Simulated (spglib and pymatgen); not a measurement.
# Ca3GeO in Pm-3m

Space group Pm-3m (No. 221); a = 4.715 Å, b = 4.715 Å, c = 4.715 Å, α = 90.00°, β = 90.00°, γ = 90.00°

| atom | site | symmetry | x | y | z |
|---|---|---|---|---|---|
| Ca | 3c | 4/mm.m | 0.0000 | 0.5000 | 0.5000 |
| Ge | 1a | m-3m | 0.0000 | 0.0000 | 0.0000 |
| O | 1b | m-3m | 0.5000 | 0.5000 | 0.5000 |

In a 2×2×2 supercell of the conventional cell, repeated periodically, the O atom at (0.5000, 0.5000, 0.5000) of the first cell is replaced by Sc; no atom relaxes.

Problem. What space group results, and how do the sites split?

Solution. Cubic, point group m-3m (order 48, from 48), Pearson symbol cP40. Geometry alone; nothing is said of energy. Sites in one of the equivalent settings:

Space group Pm-3m (No. 221); a = b = c = 9.4297 Å, α = β = γ = 90.00°

| atom | site | symmetry | x | y | z |
|---|---|---|---|---|---|
| Ca | 6e | 4m.m | 0.0000 | 0.0000 | 0.2500 |
| Ca | 12h | mm2.. | 0.0000 | 0.2500 | 0.5000 |
| Ca | 6f | 4m.m | 0.2500 | 0.5000 | 0.5000 |
| Ge | 8g | .3m | 0.2500 | 0.2500 | 0.2500 |
| Sc | 1a | m-3m | 0.0000 | 0.0000 | 0.0000 |
| O | 3d | 4/mm.m | 0.0000 | 0.0000 | 0.5000 |
| O | 3c | 4/mm.m | 0.0000 | 0.5000 | 0.5000 |
| O | 1b | m-3m | 0.5000 | 0.5000 | 0.5000 |

Structure: Materials Project mp-9721, relaxed with DFT. Worked out with spglib and pymatgen to 0.01 Å.
